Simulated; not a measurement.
Defect: interstitial Na in diamond, charge state +1. Method: PBE, PAW (plane waves to 420 eV).

Settings of the input:

Input for a build of the program from before 0.2:
```yaml
basis:
  ecutwfc: 420
  ecutrho_ratio: 4
  xc_grid: 2
kpoints:
  mp_grid: { grid: [1, 1, 1], shift: [0.25, 0.25, 0.25] }
hamiltonian:
  xc: pbe
  dispersion: none
  pseudopotentials: { kind: paw }
total_charge: 1
scf:
  occupations: { method: fermi_dirac, width: 0.01 }
  n_bands: 146
  lower_state_search: "off"
output:
  forces: true
  eigenvalues: true
```

End of the output, shortened:

```
preconditioner: auto → Resta (q_TF=auto, 2.586 Å⁻¹)
SCF iter   2: F=—  HF=-47868.430928 eV  |F-HF|=—  |Δ(HF+E_count)|=    2.06e5  Δρ=1.91e0  dr2=4.79e4  ethr=1.77e-3  ⟨swp⟩=46.0  Hψ=9596  notcnv=120  defer=14
SCF iter   3: F=—  HF=-28289.707067 eV  |F-HF|=—  |Δ(HF+E_count)|=    1.96e4  Δρ=1.54e0  dr2=2.73e4  ethr=1.77e-3  ⟨swp⟩=46.0  Hψ=6714  notcnv=65  defer=14
SCF iter   4: F=—  HF=-22310.561262 eV  |F-HF|=—  |Δ(HF+E_count)|=    5.98e3  Δρ=1.08e0  dr2=9.29e3  ethr=1.77e-3  ⟨swp⟩=40.0  Hψ=3372  notcnv=0  defer=13
SCF iter   5: F=—  HF=-25027.572757 eV  |F-HF|=—  |Δ(HF+E_count)|=    2.72e3  Δρ=1.69e0  dr2=3.72e4  ethr=1.77e-3  ⟨swp⟩=28.0  Hψ=3828  notcnv=0  defer=10  recentre
SCF iter   6: F=—  HF=-17805.870224 eV  |F-HF|=—  |Δ(HF+E_count)|=    7.22e3  Δρ=4.99e-1  dr2=1.35e3  ethr=1.77e-3  ⟨swp⟩=17.0  Hψ=2237  notcnv=0  defer=9
SCF iter   7: F=—  HF=-17936.208758 eV  |F-HF|=—  |Δ(HF+E_count)|=    1.30e2  Δρ=4.76e-1  dr2=2.65e3  ethr=1.77e-3  ⟨swp⟩=20.0  Hψ=1646  notcnv=0  defer=7
SCF iter   8: F=—  HF=-17691.920909 eV  |F-HF|=—  |Δ(HF+E_count)|=    2.44e2  Δρ=2.97e-1  dr2=1.19e3  ethr=1.77e-3  ⟨swp⟩=15.0  Hψ=1021  notcnv=0  defer=12
SCF iter   9: F=—  HF=-17623.807235 eV  |F-HF|=—  |Δ(HF+E_count)|=    6.81e1  Δρ=2.55e-1  dr2=9.97e2  ethr=1.77e-3  ⟨swp⟩=16.0  Hψ=1367  notcnv=0  defer=8
SCF iter  10: F=—  HF=-17565.290393 eV  |F-HF|=—  |Δ(HF+E_count)|=    5.85e1  Δρ=1.56e-1  dr2=2.29e2  ethr=1.77e-3  ⟨swp⟩=8.0  Hψ=585  notcnv=0  defer=9
SCF iter  11: F=—  HF=-17524.699525 eV  |F-HF|=—  |Δ(HF+E_count)|=    4.06e1  Δρ=7.69e-2  dr2=5.12e1  ethr=1.77e-3  ⟨swp⟩=7.0  Hψ=423  notcnv=0  defer=12
SCF iter  12: F=—  HF=-17515.438248 eV  |F-HF|=—  |Δ(HF+E_count)|=    9.26e0  Δρ=2.80e-2  dr2=1.01e1  ethr=1.77e-3  ⟨swp⟩=8.0  Hψ=361  notcnv=0  defer=13
SCF iter  13: F=—  HF=-17513.709129 eV  |F-HF|=—  |Δ(HF+E_count)|=    1.73e0  Δρ=1.76e-2  dr2=2.83e0  ethr=1.77e-3  ⟨swp⟩=9.0  Hψ=276  notcnv=0  defer=8
SCF iter  14: F=—  HF=-17513.264852 eV  |F-HF|=—  |Δ(HF+E_count)|=   4.44e-1  Δρ=9.82e-3  dr2=8.03e-1  ethr=1.07e-3  ⟨swp⟩=8.0  Hψ=222  notcnv=0  defer=8
SCF iter  15: F=—  HF=-17513.104136 eV  |F-HF|=—  |Δ(HF+E_count)|=   1.61e-1  Δρ=3.41e-3  dr2=7.58e-2  ethr=3.04e-4  ⟨swp⟩=10.0  Hψ=280  notcnv=0  defer=8
SCF iter  16: F=—  HF=-17513.090612 eV  |F-HF|=—  |Δ(HF+E_count)|=   1.35e-2  Δρ=1.13e-3  dr2=8.08e-3  ethr=2.87e-5  ⟨swp⟩=11.0  Hψ=320  notcnv=0  defer=8
SCF iter  17: F=—  HF=-17513.088946 eV  |F-HF|=—  |Δ(HF+E_count)|=   1.67e-3  Δρ=4.60e-4  dr2=1.24e-3  ethr=3.06e-6  ⟨swp⟩=9.0  Hψ=258  notcnv=0  defer=9
SCF iter  18: F=—  HF=-17513.088686 eV  |F-HF|=—  |Δ(HF+E_count)|=   2.59e-4  Δρ=2.23e-4  dr2=9.05e-5  ethr=4.68e-7  ⟨swp⟩=5.0  Hψ=246  notcnv=0  defer=8
SCF iter  19: F=—  HF=-17513.090965 eV  |F-HF|=—  |Δ(HF+E_count)|=   2.28e-3  Δρ=8.67e-5  dr2=1.32e-5  ethr=3.43e-8  ⟨swp⟩=2.0  Hψ=239  notcnv=0  defer=8
SCF iter  20: F=—  HF=-17513.090967 eV  |F-HF|=—  |Δ(HF+E_count)|=   1.29e-6  Δρ=2.52e-5  dr2=2.14e-6  ethr=4.98e-9  ⟨swp⟩=2.0  Hψ=270  notcnv=0  defer=8
SCF iter  21: F=—  HF=-17513.090966 eV  |F-HF|=—  |Δ(HF+E_count)|=   2.54e-7  Δρ=7.83e-6  dr2=1.19e-7  ethr=8.11e-10  ⟨swp⟩=2.0  Hψ=231  notcnv=0  defer=8
SCF iter  22: F=-17513.090966 eV  HF=-17513.090966 eV  |F-HF|=8.28e-9  |Δ(HF+E_count)|=   2.28e-8  Δρ=3.16e-6  dr2=2.80e-8  ethr=3.79e-11  ⟨swp⟩=19.0  Hψ=960  notcnv=0
```

Problem. The run ended here. Did the program accept it as a result?

Solution. No. It said: refused after 22 iterations: one_centre_occupation = 2.40e0 (threshold 2.00e0); read on the Na atom at site 64 (counted from 0), in its partial waves of l = 1.
